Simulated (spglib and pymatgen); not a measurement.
An unreduced description of a crystal follows.

```
Ba3EuRu2O9
1.0
   -3.28559    -2.62699     4.29130
    3.11834     4.98676     1.23273
  -11.76467    10.56520     1.66768
Ba Eu O Ru
6 2 18 4
Direct
  0.41971   0.20551   0.22374
  0.60115   0.72028   0.37564
  0.11591   0.90171   0.52754
  0.28258   0.73504   0.02754
  0.10115   0.22028   0.87564
  0.58638   0.03884   0.72374
  0.85115   0.97028   0.12564
  0.35115   0.47028   0.62564
  0.09244   0.70286   0.37564
  0.08373   0.71157   0.87564
  0.61761   0.55782   0.71702
  0.09244   0.22899   0.37564
  0.93869   0.69998   0.21702
  0.60986   0.71157   0.87564
  0.76361   0.70382   0.03426
  0.08085   0.02106   0.71702
  0.40193   0.69998   0.21702
  0.08085   0.55782   0.71702
  0.30037   0.24058   0.03426
  0.62145   0.38274   0.53426
  0.76361   0.24058   0.03426
  0.93869   0.23674   0.21702
  0.62145   0.91950   0.53426
  0.08469   0.38274   0.53426
  0.61857   0.22899   0.37564
  0.60986   0.23770   0.87564
  0.85251   0.63831   0.79094
  0.68311   0.46891   0.96034
  0.84978   0.30224   0.46034
  0.01918   0.47164   0.29094
```

Question: Determine the space group and list the independent atoms.

Answer: Hexagonal, point group 6/mmm, Pearson symbol hP30; the primitive cell holds 30 atoms. Sites, in one of the equivalent choices of origin:

Space group P6₃/mmc (No. 194); a = b = 6.009 Å, c = 14.721 Å, α = β = 90.00°, γ = 120.00°

```json
[
 {"atom": "Ba", "site": "4f", "symmetry": "3m.", "x": "0.6667", "y": "0.3333", "z": "0.0981"},
 {"atom": "Ba", "site": "2b", "symmetry": "-6m2", "x": "0.0000", "y": "0.0000", "z": "0.2500"},
 {"atom": "Eu", "site": "2a", "symmetry": "-3m.", "x": "0.0000", "y": "0.0000", "z": "0.0000"},
 {"atom": "Ru", "site": "4f", "symmetry": "3m.", "x": "0.3333", "y": "0.6667", "z": "0.1653"},
 {"atom": "O", "site": "12k", "symmetry": ".m.", "x": "0.1789", "y": "0.3578", "z": "0.0914"},
 {"atom": "O", "site": "6h", "symmetry": "mm2", "x": "0.0174", "y": "0.5087", "z": "0.2500"}
]
```

The structure is the DFT-relaxed one (GGA, GGA+U or r2SCAN) of Materials Project entry mp-556259. (spglib and pymatgen; tolerance 0.01 Å.)
